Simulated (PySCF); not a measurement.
Gas-phase reaction: 3 BH + 3 NH → borazine

Computed with PySCF (xtb for GFN2) and rigid-rotor harmonic-oscillator thermochemistry at 1 bar. † marks an energy on the PBE0/def2-TZVP geometry and frequencies; other levels use their own. 6-31G* has spherical d functions here. Open shells (unrestricted): NH (multiplicity 3); the rest are closed-shell singlets. GFN2 has no spin-polarisation term. B3LYP is the form with VWN-RPA correlation.

B3LYP/def2-TZVP† gives ΔH°(298 K) = -2886 kJ.

Task: What do GFN2-xTB, HF/6-31G*, BLYP/def2-TZVP† give?

Result: GFN2-xTB: -3650 kJ; HF/6-31G*: -2297 kJ; BLYP/def2-TZVP†: -2860 kJ. For scale, ΔH°(298 K) is -2886 kJ at this level, -2936 kJ at ωB97M-V/def2-TZVP†, and runs from -3650 to -2277 kJ over the 18 levels computed.
